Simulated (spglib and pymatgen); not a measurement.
Simulated powder pattern, Fe Kα, λ = 1.93735 Å (kinematic, ideal powder, no thermal factors, no anomalous dispersion; the 14 strongest lines at most, above 1 %, up to 2θ = 90°):

```tsv
2θ (°)	I/Imax (%)
13.42	70
18.62	50
26.66	39
27.02	86
27.12	36
31.52	59
33.51	78
34.48	95
35.03	45
35.14	100
37.93	34
38.85	62
42.92	40
43.25	48
```

### Question
To which candidate does the pattern belong?
(A) RbScBP2HO9, P-1 (No. 2), a = 5.3380 Å, b = 8.3667 Å, c = 8.4413 Å, α = 87.81°, β = 86.74°, γ = 80.05°
(B) RbInBP2HO9, P-1 (No. 2), a = 5.3431 Å, b = 8.4188 Å, c = 8.4230 Å, α = 87.89°, β = 80.03°, γ = 86.98°
(C) KInBP2HO9, P-1 (No. 2), a = 5.2749 Å, b = 8.2790 Å, c = 8.3882 Å, α = 89.00°, β = 79.79°, γ = 87.24°

### Answer
B, RbInBP2HO9, P-1 (No. 2), a = 5.3431 Å, b = 8.4188 Å, c = 8.4230 Å, α = 87.89°, β = 80.03°, γ = 86.98°

Other candidates: KInBP2HO9, DFT-relaxed, Materials Project mp-1193408; RbScBP2HO9, DFT-relaxed, Materials Project mp-23809.

Coordinates from mp-766175 of the Materials Project (computed, not measured). Analysis: spglib and pymatgen, 0.01 Å.
